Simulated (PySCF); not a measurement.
Gas-phase reaction: 2 BI3 + 3 Cl2 ⇌ 3 I2 + 2 BCl3

Computed with PySCF and rigid-rotor harmonic-oscillator thermochemistry at 1 bar. † marks an energy on the PBE0/def2-TZVP geometry and frequencies; other levels use their own. MP2 freezes the core. All species are closed-shell singlets. I: scalar-relativistic def2 core potential, no spin-orbit coupling. MP2 isn't extrapolated to the basis-set limit; its ΔH°(298 K) is -740.0 kJ in def2-SVP and -617.3 kJ in def2-TZVPP. The harmonic model lacks anharmonicity and excited electronic states, which grow with temperature; levels with a mode under 35 cm⁻¹ are left out. Soft modes under 120 cm⁻¹ make the harmonic entropy rough for BI3.

```tsv
level	ΔE electronic, kJ	ΔH°(298 K), kJ	ΔS°(298 K), J/K	ΔG°(1600 K), kJ
BLYP/def2-TZVP†	-663	-657	-8	-638
M06-2X/def2-TZVP†	-678	-673	-8	-653
MP2/def2-SVP†	-745	-740	-8	-721
PBE0/def2-SVP†	-735	-730	-8	-711
PBE0/def2-TZVP	-664	-659	-8	-639
LDA/def2-TZVP†	-637	-632	-8	-612
ωB97M-V/def2-TZVP†	-675	-669	-8	-650
ωB97X-V/def2-TZVP†	-675	-670	-8	-650
```
ΔH° is lowest at MP2/def2-SVP† and highest at LDA/def2-TZVP†. No reference value is set beside these.
